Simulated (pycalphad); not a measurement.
Computed with pycalphad from the COST 507 light-alloy database (1999), at 1 atm. The database dates from 1999; later assessments differ in places, in temperatures and in the compounds included. Phase fractions are per mole of atoms.

Question: Give the equilibrium state of Al-14.5Cu (at.%) at 660 K.

Answer: FCC_A1, fraction 0.568, with 0.56 Cu at.%; ALCU_THETA, fraction 0.432, with 32.8 Cu at.%.

Question: Give the equilibrium state of Al-14.5Cu (at.%) at 840 K.

Answer: LIQUID, fraction 0.967, with 14.9 Cu at.%; FCC_A1, fraction 0.033, with 1.9 Cu at.%.

Database names, with the compositions (at.%) that they take in these runs: ALCU_THETA: Al 67 Cu 32. FCC_A1 is fcc.
